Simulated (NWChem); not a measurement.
CH6AlClSi; SMILES [CH3][Al]([Cl])[SiH3]

Program: NWChem. Pople sets run with spherical d functions. Medium grid unless said otherwise, to which SCAN and Minnesota functionals are sensitive. The geometry was optimised at PBE-D3(BJ)/def2-SVP. Hybrids' shares of exact exchange are those that their runs print; pure functionals count as 0. The functionals differ in more than this share.

```csv
row,share of exact exchange,highest occupied level (eV)
PBE/6-31G*,0.00,-6.38
BP86/6-31G*,0.00,-6.48
B3LYP/6-31G*,0.20,withheld
r2SCAN0/6-31G*,0.25,-7.73
PW6B95/6-31G*,0.28,-7.58
```

Task: Fit a straight line of the last column on the one before it, predict the withheld value, and compare with the run.

Result: 
1. Means of the 4 shown rows: x = 0.133, y = -7.043. Slope Σ(x − x̄)(y − ȳ)/Σ(x − x̄)² = -0.3224/0.07068 = -4.561; intercept -6.438.
2. The shown rows scatter about the line by 0.108 (root mean square); the largest residual is -0.15, at r2SCAN0/6-31G*.
3. At x = 0.20 (B3LYP/6-31G*; inside the shown range) the line gives -7.35.
4. The run gives -7.30, +0.05 from the line, 0.5 times the scatter.
